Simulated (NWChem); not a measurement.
Molecule: C3H4BrF; SMILES FC1(Br)CC1

```xyz
9

F      1.4652    -1.1075     0.0000
C      0.1678    -0.7555     0.0000
Br    -0.0367     1.1503     0.0000
C     -0.7796    -1.6029    -0.7603
C     -0.7796    -1.6029     0.7603
H     -1.6092    -1.1229    -1.2840
H     -0.3428    -2.4684    -1.2664
H     -1.6092    -1.1229     1.2840
H     -0.3428    -2.4684     1.2664
```
Atoms are numbered in this order, from 1.

Program: NWChem. Pople sets run with spherical d functions. Coordinates come from a PBE0/def2-SVP optimisation. Level: M05-2X/6-31G* with COSMO at NWChem's default radii, gas-phase geometry; rows give the dielectric constant.

For dielectric constant 2.4:

* **electrostatic solvation energy (kcal/mol)**: -1.8
* **dipole in solution (D)**: 2.66

### Question
Estimate the same quantities for dielectric constant 78.4.

### Answer
The electrostatic solvation energy (kcal/mol) comes out as -3.2 and the dipole in solution (D) is 2.95.
